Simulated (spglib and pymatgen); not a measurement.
Given:

```xyz
3
Lattice="0.0000 12.1567 3.0088 1.7363 0.0000 3.0088 1.7363 12.1567 0.0000" Properties=species:S:1:pos:R:3 pbc="T T T"
Ta     1.7363    12.1567     5.5271
Se     1.7363    13.8203     1.5149
Se     1.7363    10.4932     1.5149
```

### Question
Reduce this cell to its standard setting and name the space group.

### Answer
Orthorhombic, point group mm2, Pearson symbol oF12; the primitive cell holds 3 atoms. Sites, in one of the equivalent choices of origin:

Space group Fmm2 (No. 42); a = 3.473 Å, b = 24.313 Å, c = 6.018 Å, α = β = γ = 90.00°

| atom | site | symmetry | x | y | z |
|---|---|---|---|---|---|
| Ta | 4a | mm2 | 0.0000 | 0.0000 | 0.9185 |
| Se | 8c | m.. | 0.0000 | 0.0684 | 0.2518 |

The structure is the DFT-relaxed one (GGA, GGA+U or r2SCAN) of Materials Project entry mp-8954. (spglib and pymatgen; tolerance 0.01 Å.)
